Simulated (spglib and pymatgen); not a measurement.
Space group R-3m, hexagonal axes (No. 166); a = b = 3.6439 Å, c = 19.6670 Å, α = β = 90.00°, γ = 120.00°

| atom | site | symmetry | x | y | z |
|---|---|---|---|---|---|
| Rb | 3a | -3m | 0.0000 | 0.0000 | 0.0000 |
| Nd | 3b | -3m | 0.0000 | 0.0000 | 0.5000 |
| O | 6c | 3m | 0.0000 | 0.0000 | 0.2274 |

Q: Which reflections appear in the electron diffraction pattern down [100]?

A: one of each Friedel pair, out to 0.76 1/Å (kinematic intensities, thin crystal, no double diffraction; above 0.5 % of the strongest):

| hkl | g (1/Å) | d (Å) | I (%) |
|---|---|---|---|
| 003 | 0.153 | 6.556 | 16 |
| 006 | 0.305 | 3.278 | 67 |
| 0 1 -1 | 0.321 | 3.116 | 2.4 |
| 012 | 0.333 | 3.005 | 49 |
| 0 1 -4 | 0.377 | 2.656 | 100 |
| 0 1 -7 | 0.477 | 2.098 | 7.8 |
| 018 | 0.516 | 1.939 | 49 |
| 0 1 -10 | 0.599 | 1.669 | 27 |
| 0 0 12 | 0.610 | 1.639 | 27 |
| 021 | 0.636 | 1.573 | 0.8 |
| 0 2 -2 | 0.642 | 1.558 | 14 |
| 0 1 11 | 0.643 | 1.556 | 5.7 |
| 024 | 0.666 | 1.502 | 36 |
| 027 | 0.727 | 1.376 | 3.7 |
| 0 2 -8 | 0.753 | 1.328 | 22 |
| 0 0 15 | 0.763 | 1.311 | 3.3 |

Structure: Materials Project mp-7973, relaxed with DFT. By spglib and pymatgen, symprec 0.01 Å.
